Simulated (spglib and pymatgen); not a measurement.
```yaml
crystal:
  lattice:
    - [5.03449, -2.03963, 0.00000]
    - [5.03449, 2.03963, 0.00000]
    - [-4.48009, 0.00000, 8.37593]
  atoms:
    - { symbol: Sc, position: [0.18242, 0.18242, 0.10785] }
    - { symbol: Sc, position: [0.81758, 0.81758, 0.89215] }
    - { symbol: Sc, position: [0.99609, 0.99609, 0.32391] }
    - { symbol: Sc, position: [0.00391, 0.00391, 0.67609] }
    - { symbol: Si, position: [0.51096, 0.51096, 0.87808] }
    - { symbol: Si, position: [0.48904, 0.48904, 0.12192] }
    - { symbol: Si, position: [0.63988, 0.63988, 0.56397] }
    - { symbol: Si, position: [0.36012, 0.36012, 0.43603] }
    - { symbol: Ru, position: [0.26983, 0.26983, 0.62900] }
    - { symbol: Ru, position: [0.73017, 0.73017, 0.37100] }
```

Q: Compute the reciprocal basis b1, b2, b3 (a_i·b_j = 2π δ_ij).

A: rows in 1/Å:
```
 0.6240  -1.5403   0.3338
 0.6240   1.5403   0.3338
 0.0000   0.0000   0.7501
```

Zone volume 1.442 Å⁻³.

Q: Reduce the Γ-centred 9×9×4 Monkhorst–Pack mesh by symmetry and time reversal: how many points are left?

A: 95 of 324.

The structure is the DFT-relaxed one (GGA, GGA+U or r2SCAN) of Materials Project entry mp-13583. Worked out with spglib and pymatgen to 0.01 Å.
